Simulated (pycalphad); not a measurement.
Computed with pycalphad from the COST 507 light-alloy database (1999), at 1 atm. These are 1990s assessments: newer ones move some temperatures and phases.

**Question.** How does the equilibrium phase assembly of Al-37.5Sn (wt.%) change on cooling from 1600 K to 350 K?

**Answer.** 
```json
[
 {"T (K)": "883.1", "phases above": "LIQUID", "phases below": "FCC_A1 + LIQUID"},
 {"T (K)": "501.9", "phases above": "FCC_A1 + LIQUID", "phases below": "BCT_A5 + FCC_A1"}
]
```
Changes were sought between steps of 50 K, so a narrower field can be missed.

FCC_A1 is fcc; BCT_A5 is bct (Sn).
